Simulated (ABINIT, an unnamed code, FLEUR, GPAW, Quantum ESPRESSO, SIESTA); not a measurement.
Code comparison for NaH (Fm-3m, 2 atoms in the cell)

Self-consistent single point.

```
NaH
1.0
    0.00000     2.44000     2.44000
    2.44000     0.00000     2.44000
    2.44000     2.44000     0.00000
Na H
1 1
Direct
  0.00000   0.00000   0.00000
  0.50000   0.50000   0.50000
```

Shared settings, as the unnamed code writes them: kpoints.mp_grid.grid = 2 2 2; scf.occupations.method = fermi_dirac; scf.occupations.width = 0.05 eV. Potentials and cutoffs stand in the table.

| code | model | pressure (GPa) | gap on the mesh (eV) | cutoff |
|---|---|---|---|---|
| FLEUR | PBE, all-electron FLAPW (FLEUR), scalar-relativistic valence | – | 3.755 | Kmax 4.6 1/bohr |
| ABINIT | PBE, norm-conserving pseudopotentials (PseudoDojo nc-sr-05 PBE standard) | 1.02 | 3.757 | 88 Ry |
| unnamed code | PBE, default PAW files | 0.91 | 3.754 | default |
| SIESTA | GGA PBE, numerical atomic orbitals TZP, PseudoDojo PBE standard norm-conserving potentials (rewritten from UPF to PSML) | 1.38 | 3.805 | grid 300 Ry |
| GPAW | PBE, GPAW PAW datasets PBE (gpaw-data 1.0.1) | 0.96 | 3.763 | 850 eV |
| Quantum ESPRESSO | PBE, GBRV 1.5 ultrasoft (PBE) pseudopotentials | 1.08 | 3.755 | 40 Ry |

A dash marks a value that a program does not give, or that is left out as unsure.

Gaps are read on the mesh.

The spread over the programs that give each value: pressure within 0.47 GPa; gap on the mesh within 0.051 eV.

SIESTA uses small atom-centred bases, whose incompleteness enters pressures, forces and empty levels differently from a plane-wave cutoff. FLEUR treats all electrons, but the usual bases taken here (sphere radii, linearisation, local orbitals, empty states) were not tested for convergence, so the values are no reference for the others. The unnamed code's pressure is given at a fixed set of plane waves, as the other plane-wave codes print theirs; with its correction for the finite basis it is 0.98 GPa.

On the base mesh (6 6 6) the same programs gave: the unnamed code pressure -0.72 GPa, gap on the mesh 3.757 eV; Quantum ESPRESSO pressure -0.56 GPa, gap on the mesh 3.757 eV; ABINIT pressure -0.62 GPa, gap on the mesh 3.761 eV; GPAW pressure -0.65 GPa, gap on the mesh 3.764 eV; FLEUR gap on the mesh 3.758 eV; SIESTA pressure -0.67 GPa, gap on the mesh 3.800 eV.

The values differ from the base mesh's, so the mesh still matters here: the table compares the programs at equal settings.

The starting cell has typed, rounded lattice constants, without a prior relaxation at this level.

Left out of this page: CP2K (on another mesh).

Keys are those of the unnamed code.
